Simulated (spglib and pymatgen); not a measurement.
An unreduced description of a crystal follows.

```
Eu(CuGe)2
1.0
    0.00000    -4.16735    10.17615
    0.00000     0.00000   -10.17615
    2.08368     2.08368     5.08808
Cu Eu Ge
2 1 2
Direct
  0.58318   0.16647   0.22860
  0.58318   0.66647   0.22860
  0.08318   0.41647   0.22860
  0.08318   0.79239   0.22860
  0.08318   0.04055   0.22860
```

Problem. Reduce this cell to its standard setting and name the space group.

Solution. Tetragonal, point group 4/mmm, Pearson symbol tI10; the primitive cell holds 5 atoms. Sites, in one of the equivalent choices of origin:

Space group I4/mmm (No. 139); a = 4.167 Å, b = 4.167 Å, c = 10.176 Å, α = 90.00°, β = 90.00°, γ = 90.00°

```tsv
atom	site	symmetry	x	y	z
Eu	2a	4/mmm	0.0000	0.0000	0.0000
Cu	4d	-4m2	0.0000	0.5000	0.2500
Ge	4e	4mm	0.0000	0.0000	0.3759
```

Coordinates from mp-3557 of the Materials Project (computed, not measured). By spglib and pymatgen, symprec 0.01 Å.
